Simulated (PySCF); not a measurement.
Gas-phase reaction: InI3 + 2 InCl3 = 3 InI + 6 Cl

Method: PySCF energies (xtb for GFN2) plus ideal-gas RRHO corrections (1 bar). † marks an energy on the PBE0/def2-TZVP geometry and frequencies; other levels use their own. Open shells (unrestricted): Cl (multiplicity 2); the rest are closed-shell singlets. GFN2 has no spin-polarisation term. Spin-orbit splitting is ignored; it lowers the true energy and changes the entropy of Cl. I, In: scalar-relativistic def2 core potential, no spin-orbit coupling.

GFN2-xTB gives ΔH°(298 K) = 1501 kJ.

### Question
What do ωB97M-V/def2-TZVP†, r2SCAN/def2-TZVP†, PBE0/def2-TZVP give?

### Answer
ωB97M-V/def2-TZVP†: 1691 kJ; r2SCAN/def2-TZVP†: 1687 kJ; PBE0/def2-TZVP: 1639 kJ. For scale, ΔH°(298 K) is 1501 kJ at this level, 1691 kJ at ωB97M-V/def2-TZVP†, and runs from 1218 to 1938 kJ over the 18 levels computed († marks an energy on the PBE0/def2-TZVP geometry).
